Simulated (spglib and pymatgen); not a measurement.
Space group Fm-3m (No. 225); a = 10.5739 Å, b = 10.5739 Å, c = 10.5739 Å, α = 90.00°, β = 90.00°, γ = 90.00°

| atom | site | symmetry | x | y | z |
|---|---|---|---|---|---|
| Co | 4a | m-3m | 0.0000 | 0.0000 | 0.0000 |
| Co | 32f | .3m | 0.3854 | 0.3854 | 0.3854 |
| Co | 48h | m.m2 | 0.0000 | 0.1674 | 0.1674 |
| Sn | 8c | -43m | 0.2500 | 0.2500 | 0.2500 |
| B | 24e | 4m.m | 0.0000 | 0.0000 | 0.2760 |

### Question
Describe the stacking of atomic layers parallel to (211) and the surface mesh of an ideal cut.

### Answer
Surface mesh 7.477 Å × 18.314 Å, angle 90.0°, area 136.93 Å². The stacking repeats (up to a lateral shift) every 2.158 Å. Layers (atoms within 0.1 Å grouped), per mesh:

| layer | height (Å) | atoms | gap to next (Å) |
|---|---|---|---|
| 1 | 0.01 | Co3 | 0.26 |
| 2 | 0.27 | B2 Co2 | 0.20 |
| 3 | 0.47 | Co2 B2 | 0.26 |
| 4 | 0.73 | Co3 | 0.52 |
| 5 | 1.24 | B Co | 0.20 |
| 6 | 1.45 | Co9 Sn2 | 0.20 |
| 7 | 1.65 | Co B | 0.52 |

Coordinates from mp-542739 of the Materials Project (computed, not measured). (spglib and pymatgen; tolerance 0.01 Å.)
